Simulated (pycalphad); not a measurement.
# Phase fractions of Al-85.6W (at.%)

CALPHAD calculation (pycalphad, COST 507 light-alloy database (1999)), 1 atm. No gas phase is included, though pure Al would boil below 2777 °C. The data set is of 1999 and partly superseded. Phase fractions are per mole of atoms. Diffusion is slow at the low end, where real alloys seldom reach equilibrium.

```
T (°C)    bcc  liquid   AL2W   AL4W
------  -----  ------  -----  -----
2777    0.807   0.193      -      -
2627    0.828   0.172      -      -
2477    0.844   0.156      -      -
2327        ?       ?      -      -
2177    0.870   0.130      -      -
2027    0.884   0.116      -      -
1877    0.899   0.101      -      -
1727    0.919   0.081      -      -
1577        ?       -      ?      -
1427    0.972       -  0.028      -
1277    1.000       -      -      -
1127    0.980       -      -  0.020
977     0.949       -      -  0.051
827     0.924       -      -  0.076
677     0.901       -      -  0.099
527     0.880       -      -  0.120
377     0.862       -      -  0.138
227     0.845       -      -  0.155
```

Problem. Some entries are withheld; supply them.

Solution. 
- 2327, bcc: 0.857
- 2327, liquid: 0.143
- 1577, bcc: 0.933
- 1577, AL2W: 0.067

Database names, with the compositions (at.%) that they take in these runs: AL2W: Al 67 W 33; AL4W: Al 80 W 20.
